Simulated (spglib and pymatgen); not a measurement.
Er2V2O7: cubic, a = 9.9396 Å, b = 9.9396 Å, c = 9.9396 Å, α = 90.00°, β = 90.00°, γ = 90.00°.

Give the spacings of the planes (101) and (121) and the angle between them.

d(101) = 7.028 Å, d(121) = 4.058 Å, angle between normals 54.7°; both lie in the zone [-1 0 1].

Give the spacings of the planes (111) and (3 2 -2) and the angle between them.

d(111) = 5.739 Å, d(3 2 -2) = 2.411 Å, angle between normals 65.2°; both lie in the zone [-4 5 -1].

Compute d for (332) and (0 3 -1) and their interplanar angle.

d(332) = 2.119 Å, d(0 3 -1) = 3.143 Å, angle between normals 61.8°; both lie in the zone [-3 1 3].

Coordinates from mp-557684 of the Materials Project (computed, not measured). Worked out with spglib and pymatgen to 0.01 Å.
